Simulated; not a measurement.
# Unnamed-code run on Ta3N (P1, 4 atoms in the cell): self-consistent single point

Level of theory: PBEsol, PAW files made with PBE (plane waves; the unnamed code).

Input as run:

Input for the unnamed code:
```yaml
crystal:
  lattice:
    - [3.032220, 0.000000, 0.000000]
    - [-1.516110, 2.625980, 0.000000]
    - [0.000000, 0.000000, 7.524140]
  atoms:
    - { symbol: Ta, position: [0.027401, -0.005929, 0.493892] }
    - { symbol: Ta, position: [0.330159, 0.670416, 0.166997] }
    - { symbol: Ta, position: [0.653297, 0.310955, 0.834129] }
    - { symbol: N, position: [-0.010857, 0.024557, 0.004982] }
basis:
  ecutwfc: 420.0
kpoints:
  mp_grid: { grid: [8, 8, 3] }
hamiltonian:
  xc: pbesol
  pseudopotentials: { paw: { folder: ./paw }, kind: paw }
scf:
  occupations: { method: fermi_dirac, width: 0.1 }
output:
  forces: true
  eigenvalues: true
  stress: true
```

Output, abridged:

```
WARN dft: RAYON_NUM_THREADS=1 ignored (pool sized by the plan → 1); use --threads N
Pseudopotentials: kind: paw
Pseudopotential: Ta, paw, valence charge 13
Pseudopotential: N, paw, valence charge 5
Crystal: 4 atoms, lattice volume = 59.911 Å³
Basis set: ecut = 420 eV, 1189 PW (Γ), exchange–correlation on 48×48×108 points (8 copies of the dense FFT grid, shifted against one another)
Bands: 27, of which v1, the nominal top of the filled ones, is band 22 counted from 1 (21 counted from 0)
Symmetry: 1 space group operations
Space group: P1 (ITA 1), of the structure as read, at distance tolerance 3.9e-5 Å
k-points: 98 of 192 (time reversal used)
PAW frozen core: Ta, regenerated for the run's functional, and the local potential with it
PAW frozen core: N, regenerated for the run's functional, and the local potential with it
Initial density: superposition of atomic densities (chi_scale 0.1, normalization cell, long waves kept (reshape's long-wave potential 0.98 eV rms))
Initial wavefunctions: pseudopotential atomic-orbital guess
Eigensolver: davidson
Functional: x = pbesol(κ = 0.804, μ = 0.12345679012345678), c = pbesol(β = 0.046)
SCF iter   1: F=—  HF=-29810.232637 eV  |F-HF|=—  |Δ(HF+E_count)|=         —  Δρ=1.24e-1  dr2=8.45e1  ethr=3.10e-3  ⟨swp⟩=4.8  Hψ=10067  notcnv=0
all-band conjugate gradients solve this SCF's bands
preconditioner: auto → Kerker (q_TF=auto, 2.591 Å⁻¹)
SCF iter   2: F=—  HF=-29806.266563 eV  |F-HF|=—  |Δ(HF+E_count)|=    3.97e0  Δρ=7.80e-2  dr2=3.81e1  ethr=3.10e-3  ⟨swp⟩=2.7  Hψ=4607  notcnv=0
SCF iter   3: F=—  HF=-29802.852918 eV  |F-HF|=—  |Δ(HF+E_count)|=    3.41e0  Δρ=1.71e-2  dr2=2.72e-1  ethr=3.10e-3  ⟨swp⟩=3.6  Hψ=6188  notcnv=0
SCF iter   4: F=—  HF=-29802.780788 eV  |F-HF|=—  |Δ(HF+E_count)|=   7.21e-2  Δρ=6.14e-3  dr2=4.96e-2  ethr=6.19e-4  ⟨swp⟩=2.2  Hψ=4344  notcnv=0
SCF iter   5: F=—  HF=-29802.767816 eV  |F-HF|=—  |Δ(HF+E_count)|=   1.30e-2  Δρ=9.53e-4  dr2=5.83e-4  ethr=1.13e-4  ⟨swp⟩=2.0  Hψ=3532  notcnv=0
SCF iter   6: F=—  HF=-29802.767652 eV  |F-HF|=—  |Δ(HF+E_count)|=   1.63e-4  Δρ=2.38e-4  dr2=2.94e-5  ethr=1.32e-6  ⟨swp⟩=2.0  Hψ=3672  notcnv=0
SCF iter   7: F=—  HF=-29802.767642 eV  |F-HF|=—  |Δ(HF+E_count)|=   1.02e-5  Δρ=7.24e-5  dr2=2.93e-6  ethr=6.69e-8  ⟨swp⟩=2.1  Hψ=3763  notcnv=0
SCF iter   8: F=—  HF=-29802.767641 eV  |F-HF|=—  |Δ(HF+E_count)|=   7.63e-7  Δρ=1.15e-5  dr2=1.04e-7  ethr=6.65e-9  ⟨swp⟩=2.2  Hψ=3664  notcnv=0
SCF iter   9: F=-29802.767641 eV  HF=-29802.767641 eV  |F-HF|=1.04e-8  |Δ(HF+E_count)|=   2.45e-8  Δρ=2.17e-6  dr2=1.20e-8  ethr=2.27e-10  ⟨swp⟩=6.5  Hψ=11286  notcnv=0
SCF 1 converged in 9 iterations: F = -29802.767641 eV  dr2 = 1.20e-8
SCF converged after 9 iterations
Free energy (F): -29802.767641 eV
Harris-Foulkes:  -29802.767641 eV  (|F-HF|=1.04e-8)
Internal energy: -29802.673592 eV  (E = F + TS)
E sigma→0 (E₀):  -29802.720617 eV
Entropy (-TS):   -0.094050 eV (-23.512 meV/atom)
Fermi energy:    18.563999 eV
--- Per-component energies (eV) ---
  E_band       = -314.558568
  E_kinetic    = 1306.824304
  E_local      = -1973.589576  (includes V_loc(G=0)·N_el)
  E_nonlocal   = 9.008184
  E_hartree    = 726.734955
  E_xc         = -1014.984608
  E_vxc        = -774.981000  (∫ρ·V_xc dr)
  E_paw        = -24667.213624  (= ΣΔE_a)
  E_vpaw       = -335.294221  (= ΣTr[D̂ρ^β])
  E_aug_tail   = 0.001143  (compensation charges beyond the density's cutoff)
  E_ewald      = -4190.123607
  E_core_change = 0.669237  (= ΣΔE_core)
  E_smearing   = -0.094050  (= −TS)
  E_closure    = -0.000000  (closes the sum)
  Σ components = -29802.767641   (vs F -29802.767641, Δ=0.00e0)
--- Forces (eV/Å), atoms counted from 1 ---
  atom   1  Ta    -0.09542168     0.03845025     0.66294125
  atom   2  Ta    -0.35199694     0.36291770     0.74258594
  atom   3  Ta    -0.51653098     0.83006277    -0.87867905
  atom   4  N      0.96394907    -1.23143190    -0.52684155
  max |Σ_I F_I| component: 6.59e-6 eV/Å
--- Stress (GPa, compression-positive) ---
       -4.147913      -0.098628       0.815808
       -0.098628      -4.484448      -0.830306
        0.815808      -0.830306      -5.329953
  P = ⅓ Tr σ = -4.6541 GPa (-46.541 kbar)
  The stress holds the Pulay correction. Without it, at fixed plane waves, as pw.x and ABINIT print it: P = -4.7756 GPa
--- Band table (eV; the first three rows and the last of 98) ---
  k-point 0: bands = ["-49.6846", "-49.6143", "-49.1369", "-16.5857", "-16.1502", "-15.9064", "-15.8985", "-15.8429", "-15.8363", "-15.4540", "-15.2543", "-15.2455", "1.2955", "9.8037", "11.9044", "12.5405", "12.6396", "15.2777", "17.0038", [...]
  k-point 1: bands = ["-49.6842", "-49.6147", "-49.1369", "-16.6373", "-16.0435", "-15.9073", "-15.8994", "-15.8419", "-15.8354", "-15.5101", "-15.2545", "-15.2455", "1.3077", "9.6338", "12.2320", "12.5382", "12.6353", "15.1057", "17.0353", [...]
  k-point 2: bands = ["-49.6764", "-49.6074", "-49.1302", "-16.5611", "-16.1595", "-15.9995", "-15.9475", "-15.9269", "-15.8559", "-15.4565", "-15.3516", "-15.2683", "1.4418", "10.2102", "11.6561", "12.5585", "12.8615", "15.6113", "16.4551", [...]
  k-point 97: bands = ["-49.6284", "-49.5674", "-49.0910", "-16.7542", "-16.6118", "-16.2323", "-16.1122", "-16.0874", "-15.9824", "-15.8106", "-15.4743", "-15.4041", "2.0569", "10.0179", "11.8402", "12.4327", "14.5276", "14.9508", "15.7310", [...]
```

The run converged in 9 iterations.

The starting cell comes from a database of computed structures (which also holds hypothetical and non-ambient phases and stackings), without a prior relaxation at this level. Its atoms were displaced at random from the sites of space group no. 164. Spin-orbit coupling is off. Spin polarisation is off. With a pressure of about -5 GPa the cell is away from its equilibrium volume at this level. Forces in this geometry exceed 1 eV/Å. The unnamed code's pressure includes its estimate of the finite-basis (Pulay) stress.
